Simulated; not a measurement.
# Photoemission of the MXene Zr3N2, part 2 of 4

What would XPS and angle-resolved spectra of the MXene Zr3N2 look like?

DFT, PBEsol, plane-wave PAW, default files, scalar-relativistic (the session's first sound run).

So far: Starting point; Relaxation.

## 3. Bands by layer

The main run: bands along the zone's path, each state's share in the top and middle regions, the DOS and the planar potential.

Input file input.yaml:

```yaml
crystal:
  lattice:
    - [3.1606429408, 0.0, 0.0]
    - [-1.5803214704, 2.737197079, 0.0]
    - [0.0, 0.0, 19.8]
  atoms:
    - { symbol: Zr, position: [0.3333333333, 0.6666666667, 0.6332563419] }
    - { symbol: "N", position: [0.0, 0.0, 0.566414478] }
    - { symbol: Zr, position: [0.6666666667, 0.3333333333, 0.5] }
    - { symbol: "N", position: [0.3333333333, 0.6666666667, 0.433585522] }
    - { symbol: Zr, position: [0.0, 0.0, 0.3667436581] }
kpoints:
  mp_grid: { grid: [12, 12, 1] }
scf:
  occupations: { method: fermi_dirac, width: 0.05 }
  n_extra_bands: 8
hamiltonian:
  xc: pbesol
  pseudopotentials: { kind: paw }
output:
  forces: true
  write_potential: true
  volumetric_format: []
  efg: { contact_densities: true }
  dos:
    projected: true
    de: 0.05
    e_range: [-30, 12]
    method: { smearing: { sigma: 0.15, scheme: gaussian } }
  eigenstates:
    kpoints:
      - [0.33333333, 0.33333333, 0.0]
      - [0.31666667, 0.31666667, 0.0]
      - [0.3, 0.3, 0.0]
      - [0.28333333, 0.28333333, 0.0]
      - [0.26666667, 0.26666667, 0.0]
      - [0.25, 0.25, 0.0]
      # [... 40 more points ...]
      - [0.36666667, 0.26666667, 0.0]
      - [0.35, 0.3, 0.0]
    e_range: [-8.0, 4.0]
    unfold:
      supercell_matrix: [[1, 0, 0], [0, 1, 0], [0, 0, 1]]
      layers:
        axis: 3
        edges: [0.176768, 0.424242, 0.469697, 0.530303, 0.575758, 0.823232]
```

On the command line:

```console
$ dft run input.yaml --threads 4 --pin off --max-ram 6144MiB --backend cpu --events-out ev --progress --plain --runs-dir out
```

Numbers of over 12 decimals in the logs are rounded to 6 here.

The program printed:

```text
[...]
Zr: output.efg is read without spin–orbit coupling, which moves field gradients at and beside such atoms by some per cent and up to a factor of two; PAW files take it under magnetization.noncollinear and magnetization.spin_orbit
[...]
Crystal: 5 atoms, lattice volume = 171.296 Å³
Basis set: ecut = 420 eV, 3307 PW (Γ), exchange–correlation on 48×48×270 points (8 copies of the dense FFT grid, shifted against one another)
Bands: 31, of which v1, the nominal top of the filled ones, is band 23 counted from 1 (22 counted from 0)
Symmetry: 12 space group operations
[...]
k-points: 19 of 144
[...]
SCF iter   1: F=—  HF=-13148.379791 eV  |F-HF|=—  |Δ(HF+E_count)|=         —  Δρ=5.59e-3  dr2=5.04e-1  ethr=1.77e-3  ⟨swp⟩=6.7  Hψ=2783  notcnv=0  defer=2
[...]
SCF iter   8: F=-13148.330057 eV  HF=-13148.330057 eV  |F-HF|=5.38e-8  |Δ(HF+E_count)|=   3.32e-7  Δρ=5.01e-6  dr2=5.83e-8  ethr=2.17e-10  ⟨swp⟩=18.4  Hψ=5372  notcnv=0
SCF 1 converged in 8 iterations: F = -13148.330057 eV  dr2 = 5.83e-8
[...]
NSCF: frozen V_eff on 48 k-points
[...]
SCF converged after 8 iterations
Free energy (F): -13148.330057 eV
[...]
Internal energy: -13148.282071 eV  (E = F + TS)
E sigma→0 (E₀):  -13148.306064 eV
Entropy (-TS):   -0.047986 eV (-9.597 meV/atom)
Fermi energy:    4.221930 eV
[...]
--- Forces (eV/Å), atoms counted from 1 ---
  atom   1  Zr     0.00000000     0.00000000    -0.00037039
  atom   2  N      0.00000000    -0.00000000     0.00016513
  atom   3  Zr     0.00000000     0.00000000     0.00000000
  atom   4  N      0.00000000     0.00000000    -0.00016513
  atom   5  Zr     0.00000000    -0.00000000     0.00037039
  max |Σ_I F_I| component: 2.31e-18 eV/Å
--- PAW observables at the nuclei: V_zz in 10²¹ V/m², potentials from the cell's mean, atoms counted from 1 ---
  atom   1  Zr V_zz =    +3.223115   η = 0.0000   by run symmetry: allowed
            electrostatic potential = -5917.399395 V   contact ρ = 489715.917824 e/Å³
  atom   2  N  V_zz =    -0.389629   η = 0.0000   by run symmetry: allowed
            electrostatic potential = -509.205712 V   contact ρ = 1405.064674 e/Å³
  atom   3  Zr V_zz =    -0.780696   η = 0.0000   by run symmetry: allowed
            electrostatic potential = -5917.479723 V   contact ρ = 489708.660679 e/Å³
  atom   4  N  V_zz =    -0.389629   η = 0.0000   by run symmetry: allowed
            electrostatic potential = -509.205712 V   contact ρ = 1405.064674 e/Å³
  atom   5  Zr V_zz =    +3.223115   η = 0.0000   by run symmetry: allowed
            electrostatic potential = -5917.399395 V   contact ρ = 489715.917824 e/Å³
--- Band table (eV; the first three rows and the last of 19) ---
  k-point 0: bands = [... 19 lower, 0.6399, 2.7467, 3.4572, 3.9603, 4.6085, 4.6085, 4.8308, 6.0000, ... 4 higher]
  k-point 1: bands = [... 19 lower, 0.5890, 2.8726, 3.3813, 3.9726, 4.1487, 4.7785, 5.1623, 5.4846, ... 4 higher]
  k-point 2: bands = [... 19 lower, 0.4720, 2.8756, 3.2865, 3.5601, 4.4912, 4.7842, 5.2726, 5.6019, ... 4 higher]
  k-point 18: bands = [... 19 lower, -0.5058, 3.9609, 4.1437, 4.2611, 4.2611, 6.0930, 6.0930, 6.4050, ... 4 higher]
```

It took 6.1 s on 4 threads of Arm Neoverse V1, shared host; peak memory 0.6 GiB.

The column dr2 measures how far the density is from self-consistency, as an energy; F and HF (Harris–Foulkes) agree once it is small.

This step gave:

```
zero of energy                                 : Fermi level
share of occupied states in no projected shell : 0.0056 of the occupied states in the window
DOS at the Fermi level                         : 5.617 states/eV/cell
work function, upper face                      : 4.509 eV
work function, lower face                      : 4.509 eV
```

A(k,E), total over k along the path and E. Zero: Fermi level.

Values in eV⁻¹, 12 rows by 16 columns, each cell a mean:
```
2.2 1.8 1.3 0.5 2.5 1.9 3.1 2.4 2.3 2.4 2.1 1.3 1.3 1.2 2.0 2.2
0.2 0.5 1.2 2.0 1.4 2.5 1.8 2.4 2.5 1.3 0.2 0.4 1.8 1.3 0.3 0.2
4.1 2.7 2.1 1.4 2.2 2.4 2.9 2.5 1.4 1.3 2.6 2.3 0.9 1.4 3.0 4.1
0.6 2.0 2.6 2.5 2.1 1.9 1.4 1.5 2.4 2.3 0.9 0.9 1.1 0.9 0.8 0.8
0.0 0.1 0.2 1.1 0.9 1.0 1.1 1.1 1.1 1.1 0.2 0.1 0.0 0.2 0.8 0.0
0.0 0.0 0.0 0.1 0.1 0.1 0.1 0.1 0.1 0.2 1.1 1.0 0.6 1.1 0.1 0.0
0.0 0.0 0.1 0.1 0.1 0.5 1.6 1.1 0.3 0.1 0.2 0.3 0.8 0.1 0.0 0.0
0.2 0.5 1.2 1.7 2.7 2.6 0.8 1.6 2.4 2.2 1.5 1.5 1.9 1.9 1.0 0.3
3.6 3.9 3.5 2.4 1.9 2.0 3.3 2.6 2.1 2.6 3.1 3.1 2.7 2.4 3.7 3.5
3.0 1.6 1.8 2.8 1.6 1.2 0.3 0.9 1.3 1.4 1.3 1.3 1.2 1.6 1.3 2.8
0.5 1.0 0.7 0.2 0.9 1.0 0.4 0.8 1.1 1.0 1.2 1.0 0.5 1.0 1.2 0.5
0.0 0.0 0.0 0.0 0.0 0.1 0.8 0.4 0.1 0.0 0.0 0.2 0.7 0.2 0.0 0.0
```
Columns: k along the path (Å⁻¹) from 0 to 3.14; rows upwards: E (eV) from -7.7 to 2.03.

A(k,E), top over k along the path and E. Zero: Fermi level.

Values in eV⁻¹, 12 rows by 16 columns, each cell a mean:
```
0.55 0.56 0.51 0.17 0.87 0.72 1.18 0.96 0.93 0.84 0.77 0.42 0.39 0.37 0.61 0.55
0.06 0.16 0.41 0.77 0.56 0.83 0.53 0.72 0.80 0.48 0.08 0.20 0.87 0.63 0.15 0.07
1.89 1.24 0.94 0.63 0.85 0.83 0.87 0.83 0.57 0.56 1.18 1.06 0.40 0.67 1.40 1.91
0.26 0.81 0.99 0.97 0.81 0.75 0.61 0.65 0.91 1.01 0.42 0.35 0.44 0.35 0.31 0.31
0.02 0.03 0.08 0.38 0.33 0.39 0.45 0.45 0.38 0.32 0.05 0.02 0.02 0.05 0.26 0.02
0.01 0.01 0.01 0.02 0.02 0.02 0.02 0.02 0.02 0.06 0.29 0.26 0.17 0.32 0.03 0.01
0.01 0.01 0.01 0.02 0.02 0.11 0.36 0.24 0.06 0.03 0.03 0.08 0.20 0.03 0.01 0.01
0.05 0.13 0.28 0.38 0.60 0.58 0.18 0.37 0.55 0.50 0.31 0.31 0.42 0.42 0.23 0.06
0.80 0.83 0.69 0.46 0.35 0.38 0.66 0.50 0.39 0.47 0.63 0.63 0.52 0.48 0.76 0.79
0.45 0.25 0.31 0.55 0.32 0.23 0.07 0.18 0.25 0.28 0.26 0.27 0.27 0.33 0.21 0.43
0.10 0.17 0.13 0.04 0.21 0.25 0.10 0.19 0.27 0.22 0.22 0.17 0.08 0.15 0.19 0.10
0.01 0.01 0.01 0.01 0.01 0.04 0.21 0.10 0.01 0.01 0.01 0.03 0.12 0.04 0.01 0.01
```
Columns: k along the path (Å⁻¹) from 0 to 3.14; rows upwards: E (eV) from -7.7 to 2.03.

A(k,E), middle over k along the path and E. Zero: Fermi level.

Ten even steps from '_' (0.00 eV⁻¹) to '@' (1.20 eV⁻¹), each cell a mean:
```
%%++::....____::==____..--........::--....::::::::::--++**##
__::::..__..____--++....____....--==::....__________________
______......::::__..--::..::::==--..________________________
______________....::==**@@##**::..__________________________
....____________..::::==--++::..__________________________..
__..::..______....::--......--::____________________________
____..::--::::..__....______..::::..____________________..__
__________::----==--::......::::::____________________..____
________________________________..--::______________::______
____________________________________::--__________::..______
________________________________________----::..--..________
____________________________________________..::____________
____________________________________________________________
______________......______________......________..__________
....::::::::::--::::..______..::..........::::::::----::::..
%%##----==--..__..::::--==--::::------====::........--++**##
--==****++++--::....::==--==--..__..::....::====++++++------
::..____..::++==--::__________::--::::::::....__________....
__............----..____________::==--::______________....__
__________________==--..____::==::____..::::______..::______
____________________..--==--..______________..::..__________
____________________________________________________________
```
Columns: k along the path (Å⁻¹) from 0 to 3.14; rows upwards: E (eV) from -7.7 to 2.03.

Peaks of A(k,E) at the labelled points: for each region the eleven nearest the zero at most, each over 6 % of that point's highest, and the highest may be left out; weight and spread sum the levels within three half widths or 0.3 eV, so near peaks share levels. Peaks of the spectral function, the first 40 of 70 rows:

```csv
point,weight on,E (eV),A (1/eV),weight near the peak,rms spread of levels (eV)
K,total,-6.04,6.456,1,0
K,total,-5.5,12.79,2,0
K,total,-4.74,18.63,3,0.009
K,total,-0.26,7.175,4,0.123
K,total,-0.08,8.735,4,0.123
K,total,0.04,13.89,3,0.055
K,total,1.88,12.56,2,0
K,top,-6.04,1.309,0.204,0
K,top,-5.5,1.651,0.256,0
K,top,-4.74,4.291,0.692,0.009
K,top,-0.26,3.29,1.858,0.122
K,top,-0.08,4.209,1.858,0.122
K,top,0.04,6.343,1.401,0.056
K,top,1.88,2.909,0.462,0
K,middle,-6.04,0.339,0.051,0
K,middle,-5.5,1.693,0.265,0
K,middle,-4.74,3.36,0.536,0.005
K,middle,0.04,0.649,0.102,0.014
K,middle,1.88,3.309,0.529,0
Γ,total,-7,6.367,1,0
Γ,total,-5.06,15.03,3,0.032
Γ,total,-3.58,12.75,2,0
Γ,total,-1.48,6.382,1,0
Γ,total,-0.76,6.455,1,0
Γ,total,-0.26,6.55,1,0
Γ,total,0.38,12.9,3,0.105
Γ,total,0.6,6.917,3,0.105
Γ,total,1.78,13.3,3,0.108
Γ,total,2.02,8.829,5,0.157
Γ,top,-7,1.584,0.249,0
Γ,top,-5,2.677,0.591,0.034
Γ,top,-3.58,2.843,0.446,0
Γ,top,-1.48,2.56,0.402,0
Γ,top,-0.76,2.988,0.466,0
Γ,top,-0.26,2.411,0.369,0
Γ,top,0.38,3.08,0.816,0.11
Γ,top,0.6,2.321,0.816,0.11
Γ,top,1.78,5.867,1.169,0.097
Γ,top,2.02,2.465,1.691,0.158
Γ,middle,-7,1.791,0.282,0
```

The DOS has structure finer than the step of the table below, so its rows give means over 1 eV, whole bins alone (the curve runs from -29.8 to 1.77 eV). Peaks (eV: height): total -26.9: 22.4, -14.5: 4.62, -5.1: 6.93, 0.0: 5.74; Zr 4d -5.1: 2.18, -2.3: 0.959, -1.4: 1.41, 0.0: 4.52; N 2p -6.2: 1.69, -5.0: 4.34, -4.5: 4.01; Zr 5s -15.0: 0.370, -5.5: 0.469, -1.3: 0.498, -0.5: 0.956; Zr 5p* -14.5: 0.299, -6.2: 0.0622, -4.5: 0.240, 0.4: 0.359.

* holds the states left over by the projection beside any projected weight of its own. Table of DOS by E, zero at the Fermi level; means over each step; values in states/eV/cell:

```csv
E (eV),total,Zr 4d,N 2p,Zr 5s,Zr 5p*,N 2s,Zr 4p
-29,0,0,0,0,0,0,0
-28,3.00,0.0472,0.0585,0.0433,0,0.0808,2.77
-27,14.4,0.106,0.170,0.0689,0,0.0380,14.0
-26,0.605,0.00142,0.00250,4.4e-4,0,7.2e-5,0.600
-25,0,0,0,0,0,0,0
-24,0,0,0,0,0,0,0
-23,0,0,0,0,0,0,0
-22,0,0,0,0,0,0,0
-21,0,0,0,0,0,0,0
-20,0,0,0,0,0,0,0
-19,0,0,0,0,0,0,0
-18,0,0,0,0,0,0,0
-17,0,0,0,0,0,0,0
-16,0.0744,0.00143,1.5e-4,0.0283,0.00297,0.0415,0
-15,2.88,0.530,0.00347,0.271,0.148,1.92,0
-14,1.05,0.135,0.00100,0.0586,0.0673,0.780,0
-13,0,0,0,0,0,0,0
-12,0,0,0,0,0,0,0
-11,0,0,0,0,0,0,0
-10,0,0,0,0,0,0,0
-9,0,0,0,0,0,0,0
-8,0,0,0,0,0,0,0
-7,0.749,0.247,0.387,0.0981,0.0128,0.00400,0
-6,2.33,0.658,1.36,0.244,0.0559,0.0145,0
-5,5.99,1.82,3.78,0.180,0.185,0.0269,0
-4,2.90,0.796,1.96,0.0331,0.0932,0.0180,0
-3,0.221,0.192,0.0246,0.00214,0.00224,1.6e-4,0
-2,0.943,0.822,0.0525,0.0507,0.0138,0.00401,0
-1,2.22,1.40,0.144,0.554,0.0863,0.0330,0
0,4.66,3.57,0.307,0.496,0.248,0.0403,0
1,2.24,1.71,0.267,0.141,0.0978,0.0265,0
```

Sums over each group's atoms; a table of it gives point samples, which can step over narrow peaks. The DOS of the group by E, zero at the Fermi level; 7 of 13 lines; values in states/eV:

| E (eV) | layer 2: N 2p | inner group: N 2p | layer 1: Zr 4d | other layers: Zr 4d | layer 3: Zr 4d | layer 1: Zr 5s | other layers: Zr 5s |
| --- | --- | --- | --- | --- | --- | --- | --- |
| -28 | 0.0148 | 0.0148 | 0.00779 | 0.00779 | 0.0105 | 0.00509 | 0.00509 |
| -26 | 9.2e-6 | 9.2e-6 | 2.5e-6 | 2.5e-6 | 1.3e-6 | 8.0e-7 | 8.0e-7 |
| -24 | 0 | 0 | 0 | 0 | 0 | 0 | 0 |
| -22 | 0 | 0 | 0 | 0 | 0 | 0 | 0 |
| -20 | 0 | 0 | 0 | 0 | 0 | 0 | 0 |
| -18 | 0 | 0 | 0 | 0 | 0 | 0 | 0 |
| -16 | 0 | 0 | 0 | 0 | 0 | 3.7e-5 | 3.7e-5 |
| -14 | 6.3e-5 | 6.3e-5 | 0.00998 | 0.00998 | 0.00270 | 0.00207 | 0.00207 |
| -12 | 0 | 0 | 0 | 0 | 0 | 0 | 0 |
| -10 | 0 | 0 | 0 | 0 | 0 | 0 | 0 |
| -8 | 0 | 0 | 0 | 0 | 0 | 0 | 0 |
| -6 | 0.335 | 0.335 | 0.0963 | 0.0963 | 0.138 | 0.0152 | 0.0152 |
| -4 | 0.885 | 0.885 | 0.260 | 0.260 | 0.171 | 0.00965 | 0.00965 |
| -2 | 0.0115 | 0.0115 | 0.156 | 0.156 | 0.213 | 0.0141 | 0.0141 |
| 0 | 0.144 | 0.144 | 2.00 | 2.00 | 0.257 | 0.279 | 0.279 |

Simulated valence spectra by photon energy, shown to 13 eV, since a deeper line would dwarf them at some energies; the 100 % can be that line's tail at the edge; this run's widths, added to any smearing of the DOS itself: Gaussian 0.45 eV, Lorentzian 0.05 eV plus 0.08 an eV of depth. The intensity by binding energy, zero at the Fermi level; values in % of the maximum within 13 eV:

```csv
binding energy (eV),100 eV,1486.7 eV,5950 eV
-1.0,0.961,2.03,3.53
-0.5,1.85,4.46,5.88
0.0,21.5,62.6,59.0
0.5,33.0,89.3,95.9
1.0,14.8,39.2,53.0
1.5,11.3,32.5,36.5
2.0,8.06,22.1,19.9
2.5,7.78,17.6,15.3
3.0,8.34,9.39,9.49
3.5,23.3,11.6,11.3
4.0,58.0,26.5,22.8
4.5,92.2,44.3,37.6
5.0,99.2,49.5,44.1
5.5,74.7,38.5,39.9
6.0,41.7,23.4,28.4
6.5,30.3,19.1,24.7
7.0,15.6,11.1,15.6
7.5,6.50,5.61,9.22
8.0,3.72,4.04,7.54
8.5,2.74,3.59,7.22
9.0,2.30,3.48,7.30
9.5,2.11,3.54,7.60
10.0,2.09,3.70,8.04
10.5,2.19,3.97,8.64
11.0,2.45,4.37,9.43
11.5,2.90,4.95,10.5
12.0,3.69,5.83,12.0
12.5,5.11,7.25,14.2
```

Maxima picked by a test of local sharpness, so broad peaks and shoulders can be missing; peaks within 0.45 eV of a curve's cut are left out. Valence peaks, by row:

```
photon energy (eV)  binding energy (eV)  height (% of the maximum within 13 eV)  main shell  its share (%)
               100                   27                                   65.12       Zr 4p          95.18
               100                 14.7                                   46.08        N 2s          93.98
               100                  4.9                                     100        N 2p          89.59
               100                 0.35                                   36.17       Zr 4d           59.2
              1487                   27                                   514.3       Zr 4p          99.56
              1487                14.75                                   44.22        N 2s          68.46
              1487                 4.95                                   49.58       Zr 4d          82.52
              1487                  1.4                                      33       Zr 4d          83.32
              1487                  0.3                                     100       Zr 4d          90.64
              5950                   27                                    1365       Zr 4p          99.75
              5950                14.75                                   67.94        N 2s          62.16
              5950                 5.15                                   44.64       Zr 4d          59.25
              5950                 0.35                                     100       Zr 4d          59.37
```

From the Fermi level. Table of planar mean, electrostatic potential by z:

| z (Å) | planar mean, electrostatic potential (eV) |
| --- | --- |
| 0.0 | 4.51 |
| 0.5 | 4.51 |
| 1.0 | 4.51 |
| 1.5 | 4.51 |
| 2.0 | 4.51 |
| 2.5 | 4.51 |
| 3.0 | 4.50 |
| 3.5 | 4.49 |
| 4.0 | 4.46 |
| 4.5 | 4.34 |
| 5.0 | 4.00 |
| 5.5 | 3.04 |
| 6.0 | 0.622 |
| 6.5 | -5.85 |
| 7.0 | -16.7 |
| 7.5 | -17.0 |
| 8.0 | -8.24 |
| 8.5 | -8.95 |
| 9.0 | -7.98 |
| 9.5 | -14.7 |
| 10.0 | -19.1 |
| 10.5 | -10.6 |
| 11.0 | -8.59 |
| 11.5 | -8.06 |
| 12.0 | -11.3 |
| 12.5 | -18.8 |
| 13.0 | -12.8 |
| 13.5 | -2.39 |
| 14.0 | 1.85 |
| 14.5 | 3.54 |
| 15.0 | 4.18 |
| 15.5 | 4.40 |
| 16.0 | 4.48 |
| 16.5 | 4.50 |
| 17.0 | 4.51 |
| 17.5 | 4.51 |
| 18.0 | 4.51 |
| 18.5 | 4.51 |
| 19.0 | 4.51 |
| 19.5 | 4.51 |

The intensity has structure finer than the step of the table below, so its rows give means over 2 eV, whole bins alone (the curve runs from -29.8 to 1.38 eV). Peaks (eV: height): Zr L-beta2 -4.8: 71.4, -0.4: 99.9; N K -4.9: 100.0; N K, E along x -5.0: 99.9; N K, E along y -5.0: 99.9; N K, E along z -4.5: 114, -0.3: 18.5.

Shapes are the site's partial DOS without matrix elements, which overweights lines from ligand s bands. Table of intensity by emission energy less the core level's binding energy, zero at the Fermi level; means over each step; values in % of the unpolarised maximum:

```
emission energy less the core level's binding energy (eV)  Zr L-beta2    N K  N K, E along x  N K, E along y  N K, E along z
                                                      -28        2.09   1.41            1.39            1.39            1.44
                                                      -26        1.94   1.12            1.10            1.10            1.15
                                                      -24        1.23  0.314           0.311           0.311           0.320
                                                      -22        1.19  0.171           0.170           0.170           0.173
                                                      -20        1.60  0.145           0.145           0.145           0.146
                                                      -18        2.99  0.159           0.159           0.159           0.159
                                                      -16        8.39  0.221           0.221           0.221           0.221
                                                      -14        10.3  0.314           0.317           0.317           0.308
                                                      -12        5.29  0.469           0.470           0.470           0.467
                                                      -10        6.11  0.981           0.983           0.983           0.976
                                                       -8        15.4   4.73            4.80            4.80            4.59
                                                       -6        50.6   50.9            51.0            51.0            50.8
                                                       -4        58.4   57.1            57.6            57.6            56.2
                                                       -2        62.5   4.63            4.85            4.85            4.18
                                                        0        74.7   5.72            4.62            4.62            7.74
```

Window up to 1.8 eV. Shell moments, by row:

```csv
element,shell,occupied states an atom,centre of occupied part (eV),rms width of occupied part (eV),centre up to the window's top (eV),rms width up to the window's top (eV)
Zr,5s,0.6502,-6.311,7.371,-5.217,7.237
Zr,4p,5.793,-27.07,0.3708,-27.07,0.3708
Zr,5p*,0.2549,-6.621,5.439,-4.578,5.683
Zr,4d,2.918,-4.106,4.944,-2.474,4.701
N,2s,1.486,-14.84,3.42,-14.46,4.15
N,2p,4.081,-5.443,3.914,-5.023,4.119
```

Shapes are the site's partial DOS without matrix elements, which overweights lines from ligand s bands. Emission peaks, by row:

```csv
line,energy (eV),height (%)
Zr L-beta2,-14.75,12.87
Zr L-beta2,-4.85,71.5
Zr L-beta2,-0.45,100
N K,-4.95,100
N K,-0.35,13.32
"N K, E along x",-5,100
"N K, E along x",-0.4,10.6
"N K, E along y",-5,100
"N K, E along y",-0.4,10.6
"N K, E along z",-4.55,114.4
"N K, E along z",-0.35,18.75
```

Recipe: projected DOS times atomic cross section and asymmetry factor (unpolarised light, 54.7° from the beam), occupied states only, Fermi edge at 77 K, a Lorentzian width of 0.05 eV growing by 0.08 eV per eV of binding energy, and a resolution of 0.45 eV. Each atom is damped by exp[−depth/(λ cos θ)], θ = 60° from the normal, λ from the universal curve. Curves are cut 10 eV under the photon energy, above any shell that the free atom's threshold puts out of reach, or at the lower edge of the window: 29.9 eV at 100 eV, 29.9 eV at 1486.7 eV and 29.9 eV at 5950 eV. A star in tables and legends marks shells that hold the states left over by the projection (0.6 % of the filled ones), a stand-in for orbitals that the files don't project on. Matrix elements of the solid and inelastic losses aren't modelled, nor non-dipole terms, which matter above 3 keV.

Share of each shell in the spectrum's area (%), by photon energy:

```
shell  100 eV  1486.7 eV  5950 eV
Zr 5s     1.0        1.0      2.1
Zr 4p    34.3       83.2     92.3
Zr 4d     8.5       11.3      3.1
 N 2s    18.6        3.8      2.2
 N 2p    37.5        0.5      0.1
```

(Part 2 of 4 ends here.)

[Logs are printed without paths, hosts, clocks, repeated set-up lines and the standing remarks that a program may print on its own settings, such as how far it seeks lower states.]

[Hosts, paths, dates, database ids (printed as entryN), source tags and the programs' standing remarks are cut or masked in the printed files.]

[Maps of the electrostatic potential energy from the program leave out the sawtooth potential of an applied field or a dipole correction, so their vacuum need not be flat; work functions include it.]
